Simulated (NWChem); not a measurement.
# C$_{2}$H$_{5}$ClSe; SMILES CC[Se]Cl

```xyz
9

Se    -0.8099     0.1194    -0.0738
Cl     0.8689     1.5257     0.0446
C      0.1378    -1.4599     0.5594
C      1.2499    -1.9366    -0.3492
H     -0.6762    -2.2011     0.6479
H      0.4914    -1.2401     1.5775
H      2.0125    -1.1533    -0.4708
H      0.8695    -2.2006    -1.3468
H      1.7411    -2.8239     0.0819
```
Atoms are numbered in this order, from 1.

Results from NWChem. Pople sets run with spherical d functions. Coordinates come from a PBE0/def2-SVP optimisation. Total energies compare along this basis series because the functional is fixed.

```tsv
level	basis functions	energy (Ha)	highest occupied level (eV)	orbital gap (eV)	dipole (D)	relative time
PBE/STO-3G	42	-2907.6218	-3.04	2.95	2.54	1
PBE/3-21G	63	-2926.2801	-5.20	2.31	2.87	1
PBE/6-31G*	88	-2939.9960	-5.24	2.33	2.59	5
PBE/6-311G**	136	-2940.3160	-5.39	2.32	2.61	8
```

The last column is a rough cost ratio, cheapest run = 1.
